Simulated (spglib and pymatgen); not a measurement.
Space group I-43m (No. 217); a = b = c = 7.432 Å, α = β = γ = 90.00°

```csv
atom,site,symmetry,x,y,z
Ca,6b,-42.m,0.0000,0.0000,0.5000
Si,8c,.3m,0.3168,0.3168,0.3168
Ir,8c,.3m,0.1392,0.1392,0.1392
```

Task: List all atoms of the conventional cell.

Result: 22 atoms, in fractional coordinates:

| atom | x | y | z |
|---|---|---|---|
| Ca | 0.0000 | 0.0000 | 0.5000 |
| Ca | 0.0000 | 0.5000 | 0.0000 |
| Ca | 0.0000 | 0.5000 | 0.5000 |
| Ca | 0.5000 | 0.0000 | 0.0000 |
| Ca | 0.5000 | 0.0000 | 0.5000 |
| Ca | 0.5000 | 0.5000 | 0.0000 |
| Si | 0.1832 | 0.1832 | 0.8168 |
| Si | 0.1832 | 0.8168 | 0.1832 |
| Si | 0.3168 | 0.3168 | 0.3168 |
| Si | 0.3168 | 0.6832 | 0.6832 |
| Si | 0.6832 | 0.3168 | 0.6832 |
| Si | 0.6832 | 0.6832 | 0.3168 |
| Si | 0.8168 | 0.1832 | 0.1832 |
| Si | 0.8168 | 0.8168 | 0.8168 |
| Ir | 0.1392 | 0.1392 | 0.1392 |
| Ir | 0.1392 | 0.8608 | 0.8608 |
| Ir | 0.3608 | 0.3608 | 0.6392 |
| Ir | 0.3608 | 0.6392 | 0.3608 |
| Ir | 0.6392 | 0.3608 | 0.3608 |
| Ir | 0.6392 | 0.6392 | 0.6392 |
| Ir | 0.8608 | 0.1392 | 0.8608 |
| Ir | 0.8608 | 0.8608 | 0.1392 |

Coordinates from mp-11176 of the Materials Project (computed, not measured). (spglib and pymatgen; tolerance 0.01 Å.)
